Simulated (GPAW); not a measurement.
# Identify the compound from its spectrum

Method: GPAW, LDA, RPA, without spin-orbit coupling, line width 0.15 eV (Lorentzian); metals get a typed carrier damping. The response is along the first axis of the cell.

(E (eV), Im ε): (0.00, 0.00), (0.50, 0.19), (1.00, 0.50), (1.50, 1.48), (2.00, 6.06), (2.50, 15.48), (3.00, 22.71), (3.50, 15.94), (4.00, 13.67), (4.50, 13.51), (5.00, 9.96), (5.50, 7.26), (6.00, 6.91), (6.50, 6.80), (7.00, 5.11), (7.50, 3.64), (8.00, 2.93), (8.50, 2.25), (9.00, 2.47), (9.50, 3.28), (10.00, 3.90), (10.50, 3.98), (11.00, 3.51), (11.50, 3.32), (12.00, 2.97)

All candidates were run at this level. Which one is shown?
A. K2S (Fm-3m)
B. ZnS (P6_3mc)
C. MoS2 (R3m)

C. MoS2 (R3m): ε∞ = 13.91 along the first axis, strongest peak along the first axis at 2.91 eV. The others: K2S (Fm-3m), ε∞ = 3.01 along the first axis, strongest peak along the first axis at 5.33 eV; ZnS (P6_3mc), ε∞ = 5.92 along the first axis, strongest peak along the first axis at 5.54 eV.

Wall times in the study that this comes from, which may hold more runs than are used here (GPAW, LDA, cutoff 500 eV), on shared hosts:

| run | formula | atoms | k-mesh | local-field cutoff | hardware | runs | wall time |
| --- | --- | --- | --- | --- | --- | --- | --- |
| SCF | MoS2 | 3 | 8×8×8 | – | 1 thread of Arm Neoverse V1 | 7 | 2 to 2.1 min each |
| states at fixed density | MoS2 | 3 | 11×11×11 | – | 1 thread of Arm Neoverse V1 | 6 | 11 to 13 min each |
| dielectric function | MoS2 | 3 | 11×11×11 | 50 eV | 1 thread of Arm Neoverse V1 | 1 | 1.7 min |
| states at fixed density (stopped at its time limit) | MoS2 | 3 | 11×11×11 | – | 1 thread of Arm Neoverse V1 | 1 | 12 min |
| SCF | K2S | 3 | 5×5×5 | – | 1 thread of Arm Neoverse V1 | 1 | 7.6 s |
| states at fixed density | K2S | 3 | 16×16×16 | – | 1 thread of Arm Neoverse V1 | 1 | 11 min |
| dielectric function | K2S | 3 | 16×16×16 | 50 eV | 1 thread of Arm Neoverse V1 | 1 | 85 s |
| SCF | ZnS | 4 | 9×9×4 | – | 1 thread of Intel Xeon at 2.50GHz (Skylake/Cascade Lake) | 5 | 52 to 89 s each |
| states at fixed density | ZnS | 4 | 9×9×5 | – | 1 thread of Intel Xeon at 2.50GHz (Skylake/Cascade Lake) | 5 | 3.2 to 6.1 min each |
| dielectric function | ZnS | 4 | 9×9×5 | 50 eV | 1 thread of Intel Xeon at 2.50GHz (Skylake/Cascade Lake) | 1 | 52 s |

Each time is that of one step. Some steps read the files of earlier runs, which need not all be listed here.
